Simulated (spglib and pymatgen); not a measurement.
BaO10 in P4/mcc

Space group P4/mcc (No. 124); a = 6.048 Å, b = 6.048 Å, c = 10.901 Å, α = 90.00°, β = 90.00°, γ = 90.00°

```tsv
atom	site	symmetry	x	y	z
Ba	2b	4/m..	0.0000	0.0000	0.0000
O	4h	4..	0.5000	0.5000	0.0565
O	16n	1	0.4189	0.0677	0.0971
```

The cell is strained by +3 % along [010]; perpendicular directions and fractional coordinates are kept.

Task: What space group results, and how do the sites split?

Result: Orthorhombic, point group mmm (order 8, from 16), Pearson symbol oP22. (No energy is implied.) Sites in one of the equivalent settings:

Space group Pccm (No. 49); a = 6.0479 Å, b = 6.2294 Å, c = 10.9006 Å, α = β = γ = 90.00°

```json
[
 {"atom": "Ba", "site": "2a", "symmetry": "..2/m", "x": "0.0000", "y": "0.0000", "z": "0.0000"},
 {"atom": "O", "site": "4n", "symmetry": "..2", "x": "0.5000", "y": "0.5000", "z": "0.0565"},
 {"atom": "O", "site": "8r", "symmetry": "1", "x": "0.0677", "y": "0.5811", "z": "0.0971"},
 {"atom": "O", "site": "8r", "symmetry": "1", "x": "0.4189", "y": "0.0677", "z": "0.0971"}
]
```

Structure: Materials Project mp-1182511, relaxed with DFT. (spglib and pymatgen; tolerance 0.01 Å.)
